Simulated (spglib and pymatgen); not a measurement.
This cell was written in a non-standard basis with a shifted origin.

```cif
data_O8P2Rb3Y
_chemical_formula_sum 'O8 P2 Rb3 Y1'
_space_group_name_H-M_alt 'P 1'
_space_group_IT_number 1
_cell_length_a 9.86884
_cell_length_b 8.04431
_cell_length_c 9.85777
_cell_angle_alpha 144.690
_cell_angle_beta 59.963
_cell_angle_gamma 90.000
loop_
_space_group_symop_operation_xyz
  'x, y, z'
loop_
_atom_site_label
_atom_site_type_symbol
_atom_site_fract_x
_atom_site_fract_y
_atom_site_fract_z
_atom_site_occupancy
O1 O 0.09272 0.24671 0.45548 1
O2 O 0.53478 0.80465 0.01342 1
O3 O 0.38743 0.05936 0.01342 1
O4 O 0.34880 0.04193 0.57136 1
O5 O 0.90674 0.48399 0.01342 1
O6 O 0.05410 0.22928 0.01342 1
O7 O 0.53478 0.36259 0.57136 1
O8 O 0.90674 0.92605 0.45548 1
P1 P 0.05410 0.41703 0.01342 1
P2 P 0.38743 0.87161 0.01342 1
Rb1 Rb 0.05410 0.89275 0.01342 1
Rb2 Rb 0.38743 0.39589 0.01342 1
Rb3 Rb 0.72076 0.14432 0.01342 1
Y1 Y 0.72076 0.64432 0.01342 1
```

Task: Reduce this cell to its standard setting and name the space group.

Result: Trigonal, point group -3m, Pearson symbol hP14; the primitive cell holds 14 atoms. Sites, in one of the equivalent choices of origin:

Space group P-3m1 (No. 164); a = b = 5.6978 Å, c = 8.0443 Å, α = β = 90.00°, γ = 120.00°

```csv
atom,site,symmetry,x,y,z
Rb,2d,3m.,0.6667,0.3333,0.2516
Rb,1a,-3m.,0.0000,0.0000,0.0000
Y,1b,-3m.,0.0000,0.0000,0.5000
P,2d,3m.,0.3333,0.6667,0.2727
O,2d,3m.,0.3333,0.6667,0.0850
O,6i,.m.,0.1860,0.3720,0.3397
```

Coordinates from mp-1209357 of the Materials Project (computed, not measured). (spglib and pymatgen; tolerance 0.01 Å.)
